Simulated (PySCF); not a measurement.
Gas-phase reaction: 2 (CH₃)₃SiOH → (CH₃)₃SiH + (CH₃)₂SiH₂ + HCOOH

Energies from PySCF (xtb for GFN2), thermal terms from the rigid-rotor harmonic-oscillator model, ideal gas at 1 bar. † marks an energy on the PBE0/def2-TZVP geometry and frequencies; other levels use their own. MP2 and CCSD(T) freeze the core. 6-31G* has spherical d functions here. All species are closed-shell singlets. B3LYP is the form with VWN-RPA correlation. MP2 isn't extrapolated to the basis-set limit; its ΔH°(298 K) is 290.0 kJ in def2-SVP and 364.1 kJ in def2-TZVPP. CCSD(T) isn't extrapolated to the basis-set limit. The harmonic model lacks anharmonicity and excited electronic states, which grow with temperature; levels with a mode under 35 cm⁻¹ are left out. Internal rotation in (CH₃)₃SiOH, (CH₃)₃SiH, (CH₃)₂SiH₂, HCOOH is treated as a harmonic vibration of one conformer, which makes the entropy rough.

```
level               ΔE electronic, kJ  ΔH°(298 K), kJ  ΔS°(298 K), J/K  ΔG°(1000 K), kJ
------------------  -----------------  --------------  ---------------  ---------------
B3LYP/6-31G*                      285             267              136              143
B3LYP/def2-TZVP†                  326             308              134              186
BLYP/def2-TZVP†                   299             281              134              159
CCSD(T)/def2-SVP†                 287             269              134              147
GFN2-xTB                          262             237              124              121
MP2/def2-SVP†                     308             290              134              168
PBE/def2-TZVP†                    319             301              134              179
PBE0/def2-SVP†                    299             281              134              159
LDA/def2-TZVP†                    367             349              134              227
ωB97X-V/def2-TZVP†                353             335              134              213
```
ΔH° is lowest at GFN2-xTB and highest at LDA/def2-TZVP†. No reference value is set beside these.
